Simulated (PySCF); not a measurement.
Gas-phase reaction: 2 SnHCl + H2 + Cl2 = 2 SnH2Cl2

Computed with PySCF and rigid-rotor harmonic-oscillator thermochemistry at 1 bar. † marks an energy on the PBE0/def2-TZVP geometry and frequencies; other levels use their own. MP2 freezes the core. All species are closed-shell singlets. Sn: scalar-relativistic def2 core potential, no spin-orbit coupling. SnHCl, SnH2Cl2: computed as isolated molecules; such fragments, hydroxides, amides, oligomers or adducts are transient or little studied in the gas. MP2 isn't extrapolated to the basis-set limit.

```csv
level,"ΔH°(298 K), kJ"
HF/def2-TZVP†,___
MP2/def2-SVP†,-466
PBE0/def2-SVP†,-420
PBE0/def2-TZVP,-400
ωB97X-V/def2-TZVP†,___
```

Task: Some entries are withheld; supply them.

Result: 
- HF/def2-TZVP†, ΔH°(298 K), kJ: -427
- ωB97X-V/def2-TZVP†, ΔH°(298 K), kJ: -429
